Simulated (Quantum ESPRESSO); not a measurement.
Field gradients of CsRb$_{2}$GaF$_{6}$ from PBE PAW (JTH datasets; density from pw.x of a modified build of Quantum ESPRESSO, gradients reconstructed from it by a script), 22.5 Ha, k-mesh 4×4×4 through Γ:

```
CELL_PARAMETERS angstrom
      0.00000     4.72624     4.72624
      4.72624     0.00000     4.72624
      4.72624     4.72624     0.00000
ATOMIC_POSITIONS crystal
  Cs 0.50000 0.50000 0.50000
  Rb 0.75000 0.75000 0.75000
  Rb 0.25000 0.25000 0.25000
  Ga 0.00000 0.00000 0.00000
  F  0.79571 0.20429 0.20429
  F  0.20429 0.79571 0.79571
  F  0.20429 0.79571 0.20429
  F  0.79571 0.20429 0.79571
  F  0.20429 0.20429 0.79571
  F  0.79571 0.79571 0.20429
```
The cell comes from the Materials Project (a computed structure). It is CsRb2GaF6 in Fm-3m; whether this form has been observed was not checked. Stability against distortions was not tested.

Vzz is the sum of three terms, each taken along its main axis: the smooth valence density, the ions (nucleus and frozen core) with the augmentation charges of all other spheres, and the all-electron minus smooth density in the atom's own sphere. The split hangs on the datasets.  Cores are frozen. Against all-electron runs on small test molecules, this scheme's |Vzz| missed by −6 to +4 % (−29 % in KF) on F.

```json
[
 {"site": "F (atoms 5, 6, 7, 8, 9, 10)", "smooth valence density": "-0.134", "ions and other spheres": "0.282", "own sphere": "___", "Vzz (a.u.)": "___"}
]
```

**Question.** Fill in the missing entries.

**Answer.** 
- F (atoms 5, 6, 7, 8, 9, 10), own sphere: 0.678
- F (atoms 5, 6, 7, 8, 9, 10), Vzz (a.u.): 0.826
